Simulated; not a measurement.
System: Ba vacancy in BaBr2 (Pnma) (charge state -2). Calculation: PBE, PAW (plane waves to 420 eV).

48-site cell at the relaxed PBE lattice, the Γ point alone, smearing 0.01 eV, spin-restricted, no finite-size correction. No zero-point or tunnelling terms. Spin-orbit coupling is left out. The charge state is imposed; whether it is stable for some Fermi level was not computed. Forms of the defect that were not tried may lie lower.

One image of a converged migration path:

```
CELL_PARAMETERS angstrom
     16.72451     0.00000     0.00000
      0.00000    10.13914     0.00000
      0.00000     0.00000    10.04535
ATOMIC_POSITIONS crystal
  Ba 0.13105 0.62590 0.89581
  Ba 0.62081 0.12570 0.88883
  Ba 0.62558 0.62595 0.87908
  Ba 0.37377 0.37055 0.09312
  Ba 0.37383 0.88161 0.09326
  Ba 0.86945 0.37148 0.14303
  Ba 0.86951 0.88039 0.14310
  Ba 0.12734 0.38430 0.37162
  Ba 0.12750 0.86787 0.37156
  Ba 0.63038 0.37188 0.39869
  Ba 0.63035 0.87988 0.39881
  Ba 0.36232 0.12617 0.59196
  Ba 0.37498 0.62616 0.58817
  Ba 0.96244 0.12592 0.73247
  Ba 0.87753 0.62604 0.63418
  Br 0.99806 0.12588 0.15094
  Br 0.01314 0.62602 0.19015
  Br 0.50714 0.12616 0.15194
  Br 0.50372 0.62625 0.14858
  Br 0.49507 0.37873 0.82759
  Br 0.49507 0.87293 0.82764
  Br 0.97917 0.41340 0.85597
  Br 0.97918 0.83850 0.85605
  Br 0.24896 0.39292 0.63535
  Br 0.24904 0.85932 0.63517
  Br 0.73080 0.40298 0.68204
  Br 0.73068 0.84955 0.68239
  Br 0.26697 0.12576 0.30620
  Br 0.26240 0.62587 0.31386
  Br 0.75845 0.12603 0.33040
  Br 0.76858 0.62603 0.34525
  Br 0.17857 0.37057 0.06296
  Br 0.17862 0.88130 0.06289
  Br 0.67424 0.37686 0.08386
  Br 0.67431 0.87504 0.08403
  Br 0.32554 0.12599 0.90293
  Br 0.32492 0.62604 0.90778
  Br 0.81523 0.12601 0.93328
  Br 0.81566 0.62595 0.95777
  Br 0.11176 0.12604 0.55894
  Br 0.07445 0.62610 0.57749
  Br 0.56836 0.12597 0.57543
  Br 0.56722 0.62591 0.56023
  Br 0.43390 0.37117 0.40829
  Br 0.43397 0.88099 0.40838
  Br 0.93315 0.35680 0.45777
  Br 0.93304 0.89524 0.45782
```
Cell charge -2.

Which atoms (counted from 1) feel the largest forces?


| atom | element | Fx | Fy | Fz (eV/Å) |
|---|---|---|---|---|
| 14 | Ba | -0.27 | 0.00 | -0.26 |
| 47 | Br | 0.01 | 0.04 | 0.06 |
| 46 | Br | 0.01 | -0.04 | 0.06 |
